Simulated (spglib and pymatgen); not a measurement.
Space group Pm (No. 6); a = 4.698 Å, b = 4.660 Å, c = 9.480 Å, α = 90.00°, β = 90.01°, γ = 90.00°

```
atom  site  symmetry       x       y       z
----  ----  --------  ------  ------  ------
V       1b         m  0.7478  0.5000  0.4989
V       2c         1  0.0033  0.2492  0.7523
V       2c         1  0.9986  0.2474  0.2494
V       1a         m  0.4988  0.0000  0.8766
V       1a         m  0.4982  0.0000  0.3762
V       1b         m  0.2594  0.5000  0.9986
V       1b         m  0.2485  0.5000  0.4990
Ga      1b         m  0.5023  0.5000  0.7493
Ga      1b         m  0.5014  0.5000  0.2491
Ga      1a         m  0.9954  0.0000  0.0005
Ga      1a         m  0.9979  0.0000  0.5006
Fe      1a         m  0.4970  0.0000  0.6268
Fe      1a         m  0.4979  0.0000  0.1232
Fe      1b         m  0.7516  0.5000  0.9977
```

Problem. List the strongest reflections for Cu Kα radiation (λ = 1.54184 Å).

Solution. Simulated powder pattern, Cu Kα, λ = 1.54184 Å (kinematic, ideal powder, no thermal factors, no anomalous dispersion; the 30 strongest lines at most, above 1 %, up to 2θ = 90°):

```csv
2θ (°),d (Å),I/Imax (%),hkl
37.97,2.370,48,(004)
38.32,2.349,50,(200)
38.65,2.330,53,(020)
42.73,2.116,25,(-1 0 4)
42.74,2.116,24,(104)
42.81,2.112,51,(014)
42.97,2.105,24,(-2 0 2)
42.98,2.105,23,(202)
43.13,2.098,51,(210)
43.27,2.091,46,(022)
43.35,2.087,48,(120)
47.17,1.927,57,(-1 1 4)
47.18,1.927,58,(114)
47.39,1.918,53,(-2 1 2)
47.40,1.918,54,(212)
47.60,1.910,100,(-1 2 2)+(122)
72.80,1.299,9.3,(034)
73.03,1.296,8.7,(230)
75.30,1.262,12,(-2 1 6)
75.31,1.262,12,(216)
75.46,1.260,12,(-1 2 6)
75.47,1.260,12,(126)
75.58,1.258,12,(-3 1 4)
75.59,1.258,12,(314)
75.91,1.253,23,(-3 2 2)+(322)
76.01,1.252,24,(134)+(-1 3 4)
76.18,1.250,24,(232)+(-2 3 2)
81.17,1.185,16,(008)
82.05,1.174,15,(400)
82.87,1.165,15,(040)
```

Coordinates from mp-1216513 of the Materials Project (computed, not measured). By spglib and pymatgen, symprec 0.01 Å.
